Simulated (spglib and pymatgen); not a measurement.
```cif
data_Hf4O14Sr6
_chemical_formula_sum 'Sr6 Hf4 O14'
_space_group_name_H-M_alt 'I4/mmm'
_space_group_IT_number 139
_space_group_name_Hall '-I 4 2'
_cell_length_a 4.13179
_cell_length_b 4.13179
_cell_length_c 21.03276
_cell_angle_alpha 90.000
_cell_angle_beta 90.000
_cell_angle_gamma 90.000
loop_
_atom_site_label
_atom_site_type_symbol
_atom_site_symmetry_multiplicity
_atom_site_Wyckoff_symbol
_atom_site_fract_x
_atom_site_fract_y
_atom_site_fract_z
_atom_site_occupancy
Sr1 Sr 2 b 0.00000 0.00000 0.50000 1
Sr2 Sr 4 e 0.00000 0.00000 0.31348 1
Hf1 Hf 4 e 0.00000 0.00000 0.09943 1
O1 O 2 a 0.00000 0.00000 0.00000 1
O2 O 8 g 0.00000 0.50000 0.09768 1
O3 O 4 e 0.00000 0.00000 0.19824 1
```

Q: Decompose the zone-centre vibrations into irreducible representations and say which are IR or Raman active.

A: Point group 4/mmm, 12 atoms in the primitive cell, 36 modes. Γ = 4A1g + B1g + 5Eg + 6A2u + B2u + 7Eu. Acoustic: A2u + Eu. IR active: 5A2u + 6Eu. Raman active: 4A1g + B1g + 5Eg. Silent: B2u. (Labels as in phonopy's character tables, standard setting.)

Q: Which tensor components does the point group allow?

A: 
- Point group: 4/mmm
- Centre of inversion: yes
- Chiral (Sohncke) group: no
- Spontaneous polarisation: forbidden
- Dielectric tensor: 2 independent; non-zero ε11, ε22, ε33
- Piezoelectric tensor: all zero
- Elastic tensor: 6 independent; non-zero C11, C12, C13, C22, C23, C33, C44, C55, C66

(Cartesian frame: a along x, b in the xy plane; Voigt indices.)

Structure: Materials Project mp-779517, relaxed with DFT. (spglib and pymatgen; tolerance 0.01 Å.)
